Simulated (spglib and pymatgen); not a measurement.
Film: LaNi2B2C, I4/mmm (No. 139), a = b = 3.7784 Å, c = 9.8184 Å, α = β = γ = 90.00°.

Substrate: GaN, P6₃mc (No. 186), a = b = 3.1889 Å, c = 5.1924 Å, α = β = 90.00°, γ = 120.00°; face (100).

Question: Find a small coincidence cell for low-index faces of LaNi2B2C on GaN (100), and its misfit.

Answer: This is not unique; one that fits is lattice matching after Zur and McGill, cells up to 250 Å², about 3 % in length and 1 % in angle, strain as put on the film; geometry alone, chemistry at the interface ignored.

```json
[
 {"film face": "(001)", "film meshes": "6", "substrate meshes": "5", "area (Å²)": "82.8", "side 1 (Å)": "5.19", "side 2 (Å)": "15.94", "angle (°)": "90.0", "strain 1 (%)": "-2.8", "strain 2 (%)": "-0.5"},
 {"film face": "(100)", "film meshes": "4", "substrate meshes": "9", "area (Å²)": "149.0", "side 1 (Å)": "9.57", "side 2 (Å)": "15.58", "angle (°)": "90.0", "strain 1 (%)": "-2.6", "strain 2 (%)": "+3.1"},
 {"film face": "(110)", "film meshes": "2", "substrate meshes": "3", "area (Å²)": "49.7", "side 1 (Å)": "5.19", "side 2 (Å)": "9.57", "angle (°)": "90.0", "strain 1 (%)": "-2.8", "strain 2 (%)": "-2.6"},
 {"film face": "(101)", "film meshes": "10", "substrate meshes": "12", "area (Å²)": "198.7", "side 1 (Å)": "10.38", "side 2 (Å)": "19.13", "angle (°)": "90.0", "strain 1 (%)": "-1.3", "strain 2 (%)": "+1.3"}
]
```

GaN: The structure is the DFT-relaxed one (GGA, GGA+U or r2SCAN) of Materials Project entry mp-804.

The structure is the DFT-relaxed one (GGA, GGA+U or r2SCAN) of Materials Project entry mp-568083. Analysis: spglib and pymatgen, 0.01 Å.
